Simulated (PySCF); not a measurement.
Worked example: self-consistent single point of Ca (Fm-3m, 1 atom in the cell) in PySCF.

Method of the run: PySCF 2.14.0 with PBE, Gaussian basis gth-dzvp-molopt-sr, GTH pseudopotentials gth-pbe, FFT density fitting with multigrid.

The change in words: lattice scaled by 0.98. Reference geometry:
```yaml
crystal:
  lattice:
    - [0.00000, 2.79000, 2.79000]
    - [2.79000, 0.00000, 2.79000]
    - [2.79000, 2.79000, 0.00000]
  atoms:
    - { symbol: Ca, position: [0.00000, 0.00000, 0.00000] }
```

Reference input (self-consistent single point, DFT PBE, Gaussian basis gth-dzvp-molopt-sr, GTH pseudopotentials gth-pbe, FFT density fitting with multigrid): cell.basis = gth-dzvp-molopt-sr; cell.pseudo = gth-pbe; cell.ke_cutoff = 110 Ha; make_kpts mesh = 8 8 8; mf.xc = PBE; smearing.sigma = 0.00734986 Ha; smearing.method = gauss; cell.precision = 1e-06; solver class = KRKS; density fitting = multigrid_numint; mf.conv_tol = 1e-08 Ha; mf.max_cycle = 80. This run's input differs from it in these lines:

```diff
@@ -4,5 +4,5 @@
 cell = gto.Cell()
-cell.a = np.array([[0, 2.79, 2.79],
-              [2.79, 0, 2.79],
-              [2.79, 2.79, 0]])
+cell.a = np.array([[0, 2.7342, 2.7342],
+              [2.7342, 0, 2.7342],
+              [2.7342, 2.7342, 0]])
 cell.atom = '''
```

Output (repeated stretches shortened):

```
init E= -36.8358434755126
    sigma = 0.00734986  Optimized mu = 0.19428744135  entropy = 0.121784002033
nelec by numeric integration = 10.000000000009694
    Total E(T) = -36.7213187005421  Free energy = -36.7222137959073  E0 = -36.7217662482247
cycle= 1 E= -36.7213187005421  delta_E= 0.115  |g|= 0.128  |ddm|= 39.8
    sigma = 0.00734986  Optimized mu = 0.194904546247  entropy = 0.121902060045
nelec by numeric integration = 10.000000000009887
    Total E(T) = -36.7213465217222  Free energy = -36.7222424847972  E0 = -36.7217945032597
cycle= 2 E= -36.7213465217222  delta_E= -2.78e-05  |g|= 0.0366  |ddm|= 0.409
   [... lines left out ...]
cycle= 5 E= -36.7213480089136  delta_E= -1.37e-07  |g|= 9.55e-06  |ddm|= 0.0326
    sigma = 0.00734986  Optimized mu = 0.195191104977  entropy = 0.122075445859
nelec by numeric integration = 10.000000000009964
    Total E(T) = -36.7213480088089  Free energy = -36.7222452462454  E0 = -36.7217966275271
cycle= 6 E= -36.7213480088089  delta_E= 1.05e-10  |g|= 3.68e-07  |ddm|= 4.6e-05
    sigma = 0.00734986  Optimized mu = 0.195191100842  entropy = 0.122075446419
nelec by numeric integration = 10.000000000009967
    Total E(T) = -36.7213480088048  Free energy = -36.7222452462454  E0 = -36.7217966275251
Extra cycle  E= -36.7213480088048  delta_E= 4.07e-12  |g|= 1.67e-07  |ddm|= 2.48e-06
converged SCF energy = -36.7213480088048
electrons per cell = 10.000000
highest filled level = 0.192976 Ha, lowest empty level = 0.196688 Ha
```

The run converged in 6 iterations. Against the reference run the free energy rises by 15.7 meV/atom.

The starting cell has typed, rounded lattice constants, without a prior relaxation at this level. For this run, on top of that: lattice scaled by 0.98. Values carry the incompleteness of an atom-centred basis.

Cost on one core of a shared machine: roughly 2 min.
